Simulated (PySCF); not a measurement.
Gas-phase reaction: 6 PO + PH3 ⇌ 3 HPO2 + 2 P2

Energies from PySCF (xtb for GFN2), thermal terms from the rigid-rotor harmonic-oscillator model, ideal gas at 1 bar. † marks an energy on the PBE0/def2-TZVP geometry and frequencies; other levels use their own. MP2 and CCSD(T) freeze the core. 6-31G* has spherical d functions here. Open shells (unrestricted): PO (multiplicity 2); the rest are closed-shell singlets. GFN2 has no spin-polarisation term. Spin-orbit splitting is ignored; it lowers the true energy and changes the entropy of PO. B3LYP is the form with VWN-RPA correlation. HPO2: computed as isolated molecules; such fragments, hydroxides, amides, oligomers or adducts are transient or little studied in the gas. MP2 isn't extrapolated to the basis-set limit. CCSD(T) isn't extrapolated to the basis-set limit.

```json
[
 {"level": "B3LYP/6-31G*", "ΔH°(298 K), kJ": "-815"},
 {"level": "B3LYP/def2-TZVP†", "ΔH°(298 K), kJ": "-827"},
 {"level": "CCSD(T)/def2-SVP†", "ΔH°(298 K), kJ": "?"},
 {"level": "GFN2-xTB", "ΔH°(298 K), kJ": "?"},
 {"level": "M06-2X/def2-TZVP†", "ΔH°(298 K), kJ": "-946"},
 {"level": "MP2/def2-SVP†", "ΔH°(298 K), kJ": "?"},
 {"level": "MP2/def2-TZVPP†", "ΔH°(298 K), kJ": "?"},
 {"level": "PBE0/def2-TZVP", "ΔH°(298 K), kJ": "-891"},
 {"level": "LDA/def2-TZVP†", "ΔH°(298 K), kJ": "-1046"}
]
```

Task: Fill in the missing entries.

Result: 
- CCSD(T)/def2-SVP†, ΔH°(298 K), kJ: -858
- GFN2-xTB, ΔH°(298 K), kJ: -765
- MP2/def2-SVP†, ΔH°(298 K), kJ: -898
- MP2/def2-TZVPP†, ΔH°(298 K), kJ: -947
